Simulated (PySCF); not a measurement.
Gas-phase reaction: 4 Ga(CH₃)₃ + 3 H₂ → 2 Ga₂H₆ + 3 C₄H₁₀ (n-butane)

Method: PySCF energies plus ideal-gas RRHO corrections (1 bar). S°(298 K) at PBE0/def2-TZVP differs from the NASA 1993 table for C₄H₁₀ (n-butane) (-9 J/mol/K); whether the harmonic model or the table's entry is off was not settled. † marks an energy on the PBE0/def2-TZVP geometry and frequencies; other levels use their own. MP2 and CCSD(T) freeze the core. 6-31G* has spherical d functions here. All species are closed-shell singlets. B3LYP is the form with VWN-RPA correlation. Ga: all electrons, no relativistic terms. Methyl groups turn as free rotors in Ga(CH₃)₃. Ga₂H₆: computed as isolated molecules; such fragments, hydroxides, amides, oligomers or adducts are transient or little studied in the gas. MP2 isn't extrapolated to the basis-set limit; its ΔH°(298 K) is -43.6 kJ in def2-SVP and 85.2 kJ in def2-TZVPP. CCSD(T) isn't extrapolated to the basis-set limit. The harmonic model lacks anharmonicity and excited electronic states, which grow with temperature; levels with a mode under 35 cm⁻¹ are left out. Internal rotation in C₄H₁₀ (n-butane) is treated as a harmonic vibration of one conformer, which makes the entropy rough.

ΔH° and ΔS° at 298 K: B3LYP/6-31G* -14 kJ, -317 J/K; CCSD(T)/def2-SVP† -99 kJ, -321 J/K; HF/def2-TZVP† -35 kJ, -321 J/K; MP2/def2-SVP† -44 kJ, -321 J/K; MP2/def2-TZVPP† 85 kJ, -321 J/K.

With the heat capacities included, give log10 K (1 bar) at 800, 1000, 1200, 1400, 2500 K from B3LYP/6-31G*, CCSD(T)/def2-SVP†, HF/def2-TZVP†, MP2/def2-SVP†, MP2/def2-TZVPP†.


```csv
T (K),B3LYP/6-31G*,CCSD(T)/def2-SVP†,HF/def2-TZVP†,MP2/def2-SVP†,MP2/def2-TZVPP†
800,-16.5,-11.3,-15.4,-14.9,-23.3
1000,-16.7,-12.7,-16.0,-15.6,-22.3
1200,-16.8,-13.5,-16.3,-15.9,-21.5
1400,-16.7,-14.0,-16.4,-16.1,-20.9
2500,-15.9,-14.7,-16.0,-15.9,-18.6
```
